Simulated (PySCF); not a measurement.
Si(F)2(Br)(Me) (CH3BrF2Si), SMILES C[Si](F)(F)Br.

Coordinates come from a PBE0-D3(BJ)/def2-SVP optimisation.

All values below come from PBE/def2-TZVP in PySCF.

| Quantity | Result |
|---|---|
| total energy | -3102.78558 hartree |
| point group | Cs |
| highest occupied level | -7.66 eV |
| lowest empty level | -0.49 eV |
| orbital gap | 7.17 eV |
| dipole moment | 2.28 D |
| quadrupole, principal values (traceless, Buckingham form, about the centre of nuclear charge) | -3.48, -3.31, 6.78 D·Å |
| mean static polarisability | 54.7 bohr³ (8.10 Å³) |
| polarisability, principal values | 46.4, 50.5, 67.2 bohr³ |
